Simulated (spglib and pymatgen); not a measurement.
## Cs2LiIr(CN)6: a form to analyse

A powder of Cs$_{2}$LiIr(CN)$_{6}$ is cubic.

Simulated powder pattern, Cu Kα, λ = 1.54184 Å (kinematic, ideal powder, no thermal factors, no anomalous dispersion; the 18 strongest lines at most, above 1 %, up to 2θ = 90°):

| 2θ (°) | I/Imax (%) |
|---|---|
| 14.13 | 40 |
| 23.17 | 100 |
| 27.24 | 26 |
| 28.47 | 7.7 |
| 32.99 | 36 |
| 36.05 | 13 |
| 40.70 | 40 |
| 43.29 | 9.7 |
| 47.35 | 22 |
| 49.67 | 9.7 |
| 53.36 | 27 |
| 58.92 | 6.6 |
| 64.18 | 27 |
| 66.09 | 7.1 |
| 74.08 | 12 |
| 78.83 | 8.3 |
| 83.51 | 7.9 |
| 88.14 | 5.9 |

What lattice and cell parameters give these lines?

With 1/d² = (h² + k² + l²)/a², the values of sin²θ stand in the ratios 3 : 8 : 11 : 12 : 16 : 19 : 24 : 27 : 32 : 35 : 40 : 48 : 56 : 59 : 72 : 80 : 88 : 96. Centring F, a = 10.8597 Å, b = 10.8597 Å, c = 10.8597 Å, α = 90.00°, β = 90.00°, γ = 90.00°. Lines: 14.13° (111), 23.17° (220), 27.24° (311), 28.47° (222), 32.99° (400), 36.05° (331), 40.70° (422), 43.29° (511)+(333), 47.35° (440), 49.67° (531), 53.36° (620), 58.92° (444), 64.18° (642), 66.09° (731)+(553), 74.08° (822)+(660), 78.83° (840), 83.51° (664), 88.14° (844). The structure behind the pattern has space group Fm-3m (No. 225); the lines alone need not fix it.

Coordinates from mp-574653 of the Materials Project (computed, not measured). Analysis: spglib and pymatgen, 0.01 Å.
